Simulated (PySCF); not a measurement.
Gas-phase reaction: 3 Sn2O2 + 2 HO2 ⇌ 5 SnO2 + SnH2

Method: PySCF energies plus ideal-gas RRHO corrections (1 bar). † marks an energy on the PBE0/def2-TZVP geometry and frequencies. MP2 freezes the core. Open shells (unrestricted): HO2 (multiplicity 2); the rest are closed-shell singlets. Sn: scalar-relativistic def2 core potential, no spin-orbit coupling. Sn2O2, SnO2, SnH2: computed as isolated molecules; such fragments, hydroxides, amides, oligomers or adducts are transient or little studied in the gas. MP2 isn't extrapolated to the basis-set limit.

PBE/def2-TZVP† gives ΔH°(298 K) = 1011 kJ.

Problem. What do HF/def2-TZVP†, MP2/def2-SVP†, LDA/def2-TZVP† give?

Solution. HF/def2-TZVP†: 1653 kJ; MP2/def2-SVP†: 1117 kJ; LDA/def2-TZVP†: 1127 kJ. For scale, ΔH°(298 K) is 1011 kJ at this level, 1291 kJ at ωB97M-V/def2-TZVP†, and runs from 689 to 1653 kJ over the 18 levels computed.
